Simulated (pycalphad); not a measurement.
Computed with pycalphad from the COST 507 light-alloy database (1999), at 1 atm. These are 1990s assessments: newer ones move some temperatures and phases. Amounts are mole fractions of atoms.

### Question
Compare equilibrium and Scheil-Gulliver solidification of Al-23.7Zn (at.%).

### Answer
Both start at the liquidus, 854 K. In full equilibrium the last liquid goes at 763 K (range 91 K), and at 750 K the alloy holds fcc. With no diffusion in the solid (Scheil-Gulliver, steps of 2 K) the liquid lasts to an invariant point at 654 K (range 200 K), where the last 0.09 of it freezes; the solid then holds fcc 0.94, hcp (Zn) 0.06.

```json
[
 {"last step ahead of the change, T (K)": "854", "liquid left there": "1.00", "liquid composition there (at.%)": "23.7 Zn", "solids forming below it": "fcc"},
 {"last step ahead of the change, T (K)": "654", "liquid left there": "0.09", "liquid composition there (at.%)": "88.3 Zn", "solids forming below it": "fcc + hcp (Zn)"}
]
```
Solids once formed stay as they are in this model, so peritectic reactions do not proceed; the changes are located to one step.
